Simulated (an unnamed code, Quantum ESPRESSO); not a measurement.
# Where does added charge sit? 12 metal surfaces against an electrode

A charged slab and an electrode form a capacitor. How far does its effective gap ε₀/C fall short of the distance from the top atoms?

How it was computed: Quantum ESPRESSO 7.5, ESM with bc3: vacuum below, a metal electrode at the cell's upper end. Ions are fixed where the unnamed code (PAW) or pw.x relaxed them, under PBE, with D3(BJ) for stacks. Runs without a † are unpolarised. C comes from the runs at the smallest and the largest positive charge, about 1.5 and 6×10¹³ e per cm² of the starting cell (electrons removed).

The runs side by side:

| system | level | top atoms to electrode (Å) | C (µF/cm²) | ε₀/C (Å) | shortfall (Å) | shift of the far face's level (eV) |
| --- | --- | --- | --- | --- | --- | --- |
| V(110), 4 layers + Li on longbridge | PBE, GBRV ultrasoft | 6.08 | 2.22 | 4.00 | 2.09 | −0.01 |
| Sr(100), 5 layers | LDA, GBRV ultrasoft | 6.08 | 2.22 | 4.00 | 2.09 | −0.01 |
| Ir(111), 4 layers + Na on fcc | PBE, GBRV ultrasoft | 6.01 | 2.25 | 3.93 | 2.08 | +0.01 |
| Ti(0001), 4 layers | PBE, GBRV ultrasoft | 7.06 | 1.78 | 4.98 | 2.08 | 0.00 |
| Ca(100), 5 layers | PBEsol, GBRV ultrasoft | 6.11 | 2.19 | 4.04 | 2.06 | 0.00 |
| Li(110), 4 layers + Na on longbridge | PBE, GBRV ultrasoft | 4.87 | 3.15 | 2.81 | 2.05 | −0.02 |
| Cu(111), 4 layers + Na on fcc | PBE, GBRV ultrasoft | 6.99 | 1.79 | 4.95 | 2.04 | 0.00 |
| K(110), 5 layers | PBE, GBRV ultrasoft | 5.00 | 2.97 | 2.98 | 2.02 | −0.04 |
| Ba(100), 5 layers | PBE, GBRV ultrasoft | 5.98 | 2.23 | 3.97 | 2.01 | 0.00 |
| Ta(110), 5 layers | PBE, GBRV ultrasoft | 6.03 | 2.20 | 4.03 | 2.01 | −0.01 |
| Ta(100), 5 layers | PBE, GBRV ultrasoft | 5.09 | 2.87 | 3.08 | 2.01 | 0.00 |
| Al(111), 4 layers + Na on fcc | PBE, GBRV ultrasoft | 4.77 | 3.21 | 2.76 | 2.01 | −0.04 |

**Reading.** The shortfall runs from 2.09 Å (V(110), 4 layers + Li on longbridge) to 2.01 Å (Al(111), 4 layers + Na on fcc). On 12 of 12 the far face's level moves by under 0.08 eV: these screen like a metal, and the shortfall is the height of the image plane over the top atoms. By hand, for the first row: C = (0.0387 − 0.0097) e / (6.449 Å² × 3.252 V) × 1602 = 2.22 µF/cm², and 8.854/2.22 = 4.00 Å.

**Limits.** C was taken on the side of removed electrons; at zero charge the shortfall can differ. Slabs are four or five layers thick. Rows were grouped by the size of the shortfall, and levels differ between them. Of 226 systems run, those whose charged runs converged are listed in this or a sister table.

Wall times in the study that this comes from, which may hold more runs than are used here, on shared hosts:

| program | run | level | formula | atoms | k-mesh | cutoff | hardware | runs | wall time |
| --- | --- | --- | --- | --- | --- | --- | --- | --- | --- |
| unnamed code | relaxation of atoms | PBE | LiV4; Ca | 5 | 8×8×1 to 12×12×1 | 420 eV | 4 threads of Arm Neoverse N1 | 2 | 26 to 54 s each |
| unnamed code | relaxation of atoms | PBE | various | 4 to 5 | 6×6×1 to 12×12×1 | 420 eV | 4 threads of Arm Neoverse V2 | 6 | 4.7 to 14 s each |
| unnamed code | relaxation of atoms | PBE | NaLi4 | 5 | 8×8×1 | 420 eV | 2 threads of AMD EPYC 7R43 (Zen 3) | 1 | 28 s |
| unnamed code | relaxation of atoms | PBE | Ba | 5 | 6×6×1 | 420 eV | 4 threads of Arm Neoverse V1 | 1 | 23 s |
| unnamed code | relaxation of atoms | PBE | Ta | 5 | 10×10×1 | 420 eV | 4 threads of Intel Xeon 6975P-C (Granite Rapids) | 1 | 14 s |
| unnamed code | relaxation of atoms | PBE | NaAl4 | 5 | 12×12×1 | 420 eV | 2 threads of Intel Xeon Platinum 8375C at 2.90GHz (Ice Lake) | 1 | 8.1 s |
